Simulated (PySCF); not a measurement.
Delta-SCF ions had no search for a lower state. Excitations are Tamm–Dancoff values on a coarser integration grid. The basis has no diffuse functions, so Rydberg states are missing or too high.

C2H3O2, SMILES `C(=[O+]/[H])/C=O` (O–C–C–O torsion 180°) (charge 1, multiplicity 1)

Calculation: TPSSh-D3(BJ)/def2-TZVP (PySCF).

The HOMO is -13.77 eV and the LUMO comes out as -11.12 eV. The HOMO–LUMO gap is 2.65 eV. The S1 excitation (TDA) is 1.94 eV, the S1 oscillator strength comes out as 0.000 and the T1 excitation (TDA) is 1.27 eV. The S1–T1 gap (TDA) is 0.68 eV, the vertical ionisation energy (Delta-SCF) is 17.15 eV and the total energy is -228.1968 Ha. The cost is very roughly 5 core-minutes.

```xyz
7

O      1.9511     0.2994    -0.1926
C      0.9093    -0.2916    -0.1623
C     -0.3268     0.5409     0.1324
O     -1.4983     0.0953     0.2024
H      0.7815    -1.3751    -0.3291
H     -0.2206     1.6148     0.3010
H     -1.6015    -0.8738     0.0509
```
Charge +1, spin multiplicity 1.
